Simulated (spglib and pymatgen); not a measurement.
## TiAg: one structure

```cif
data_Ag2Ti2
_chemical_formula_sum 'Ti2 Ag2'
_space_group_name_H-M_alt 'P4/nmm :1'
_space_group_IT_number 129
_space_group_name_Hall 'P 4ab 2ab -1ab'
_cell_length_a 2.90381
_cell_length_b 2.90381
_cell_length_c 8.13270
_cell_angle_alpha 90.000
_cell_angle_beta 90.000
_cell_angle_gamma 90.000
loop_
_space_group_symop_operation_xyz
  'x, y, z'
  '-y+1/2, x+1/2, z'
  '-x, -y, z'
  'y+1/2, -x+1/2, z'
  'x+1/2, -y+1/2, -z'
  '-y, -x, -z'
  '-x+1/2, y+1/2, -z'
  'y, x, -z'
  '-x+1/2, -y+1/2, -z'
  'y, -x, -z'
  'x+1/2, y+1/2, -z'
  '-y, x, -z'
  '-x, y, z'
  'y+1/2, x+1/2, z'
  'x, -y, z'
  '-y+1/2, -x+1/2, z'
loop_
_atom_site_label
_atom_site_type_symbol
_atom_site_symmetry_multiplicity
_atom_site_Wyckoff_symbol
_atom_site_fract_x
_atom_site_fract_y
_atom_site_fract_z
_atom_site_occupancy
Ti1 Ti 2 c 0.50000 0.00000 0.11651 1
Ag1 Ag 2 c 0.00000 0.50000 0.37325 1
```

Which lines does a powder of this crystal give with neutron radiation (λ = 1.5401 Å)?

Simulated powder pattern, neutron, λ = 1.5401 Å (kinematic, ideal powder, no thermal factors, coherent scattering alone; the 30 strongest lines at most, above 1 %, up to 2θ = 90°):

```tsv
2θ (°)	d (Å)	I/Imax (%)	hkl
10.87	8.133	100	(001)
32.71	2.735	45	(101)
33.00	2.711	10	(003)
38.04	2.363	5.0	(102)
44.05	2.053	1.9	(110)
45.51	1.991	26	(111)
45.74	1.982	27	(103)
56.13	1.637	16	(113)
56.51	1.627	4.8	(005)
64.06	1.452	1.0	(200)
64.42	1.445	2.2	(114)
65.20	1.429	15	(201)
65.73	1.419	12	(105)
73.81	1.282	24	(211)
73.98	1.280	11	(203)
74.31	1.275	13	(115)
76.99	1.237	3.3	(212)
77.65	1.228	1.8	(106)
81.34	1.182	1.6	(204)
82.22	1.171	23	(213)
83.03	1.162	2.1	(007)
```

The structure is the DFT-relaxed one (GGA, GGA+U or r2SCAN) of Materials Project entry mp-1017985. Worked out with spglib and pymatgen to 0.01 Å.
